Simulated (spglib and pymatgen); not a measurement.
# NdCrO3 structure problem

```cif
data_Cr4Nd4O12
_chemical_formula_sum 'Nd4 Cr4 O12'
_space_group_name_H-M_alt 'Pnma'
_space_group_IT_number 62
_space_group_name_Hall '-P 2ac 2n'
_cell_length_a 5.53422
_cell_length_b 7.71472
_cell_length_c 5.42096
_cell_angle_alpha 90.000
_cell_angle_beta 90.000
_cell_angle_gamma 90.000
loop_
_atom_site_label
_atom_site_type_symbol
_atom_site_symmetry_multiplicity
_atom_site_Wyckoff_symbol
_atom_site_fract_x
_atom_site_fract_y
_atom_site_fract_z
_atom_site_occupancy
Nd1 Nd 4 c 0.45147 0.25000 0.01122 1
Cr1 Cr 4 a 0.00000 0.00000 0.00000 1
O1 O 8 d 0.20908 0.04435 0.29166 1
O2 O 4 c 0.02003 0.25000 0.91674 1
```

### Question
Treat the ions as point charges Nd +3, Cr +3, O -2: what are the Madelung potentials and the lattice sum per formula unit?

### Answer
Ewald energy -166.63 eV per NdCrO3 (-16077 kJ/mol). Potentials: Nd (4c) -29.01 V, Cr (4a) -36.72 V, O (8d) 22.63 V, O (4c) 22.78 V (zero of potential: the cell average). This is the point-charge term alone, without repulsion, polarisation or covalency.

Coordinates from mp-19269 of the Materials Project (computed, not measured). (spglib and pymatgen; tolerance 0.01 Å.)
